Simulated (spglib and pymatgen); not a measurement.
Space group I4/mmm (No. 139); a = 4.0328 Å, b = 4.0328 Å, c = 9.4510 Å, α = 90.00°, β = 90.00°, γ = 90.00°

| atom | site | symmetry | x | y | z |
|---|---|---|---|---|---|
| Ce | 2a | 4/mmm | 0.0000 | 0.0000 | 0.0000 |
| Si | 4e | 4mm | 0.0000 | 0.0000 | 0.3704 |
| Ni | 4d | -4m2 | 0.0000 | 0.5000 | 0.2500 |

What layers does a cut along (100) meet, and what is the surface unit cell?

Surface mesh 4.033 Å × 9.451 Å, angle 90.0°, area 38.11 Å². The stacking repeats (up to a lateral shift) every 2.016 Å. Layers (atoms within 0.1 Å grouped), per mesh:

```
layer  height (Å)       atoms  gap to next (Å)
-----  ----------  ----------  ---------------
1            0.00  Ce Ni2 Si2             2.02
```

Coordinates from mp-4537 of the Materials Project (computed, not measured). Analysis: spglib and pymatgen, 0.01 Å.
